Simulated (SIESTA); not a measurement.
## Do energy and pressure agree? Two volumes of NaI (I4mm, 2 atoms in the cell)

```
CELL_PARAMETERS angstrom
      0.00000     3.24471     3.24471
      3.24471     0.00000     3.24471
      3.24471     3.24471     0.00000
ATOMIC_POSITIONS crystal
  Na 0.00771 0.00771 0.99229
  I  0.50000 0.50000 0.50000
```

Method: LDA PW92, numerical atomic orbitals TZP, PseudoDojo LDA standard norm-conserving potentials (rewritten from UPF to PSML) run with SIESTA 5.4.2.

Settings: XC.functional = LDA; XC.authors = PW92; potentials = PseudoDojo LDA standard; PAO.BasisSize = TZP; PAO.EnergyShift = 0.005 Ry; MeshCutoff = 840 Ry; kgrid.MonkhorstPack = 3 3 3; OccupationFunction = FD; ElectronicTemperature = 116.05 K; MaxSCFIterations = 150. This cutoff ends a ladder whose last two steps agree within 1 meV/atom.

The second cell is the first with its lattice scaled by 0.98, at the same fractional positions.

The starting cell has typed, rounded lattice constants, without a prior relaxation at this level. Its lattice was rescaled by up to half a per cent. One atom was moved a little off its site on purpose. Values carry the incompleteness of an atom-centred basis.

| cell | volume (Å³/atom) | pressure (GPa) | F less the first cell's (meV/atom) |
|---|---|---|---|
| first | 34.1606 | -1.34 | 0.00 |
| second | 32.1517 | -0.35 | ? |

Problem. Estimate the energy of the second cell from the pressures, and the bulk modulus between the two volumes.

Solution. With P = −dF/dV, the trapezoid gives ΔF ≈ −(P₁ + P₂)/2 · ΔV = −(-0.845 GPa) · (-2.0089 Å³) = -10.60 meV/atom (1 eV/Å³ = 160.22 GPa). The modulus at fixed fractional positions is B = −ΔP/Δln V = 16 GPa, a mean over the interval; zero pressure lies outside it, so this is not the modulus at equilibrium. P(V) is curved, so the trapezoid lies high by about |ΔV|³·B·(1 + B′)/(12·V̄²) = 0.31 meV/atom for an assumed B′ = 4, which leaves -10.91 meV/atom. The runs gave -10.91 meV/atom, a miss of 0.00 meV/atom. Cases were kept where this miss is small, so the page shows the method and is no test of it.

Left out of this page: 15 runs of the series outside the window shown, repeating another row's setting, or not comparable.
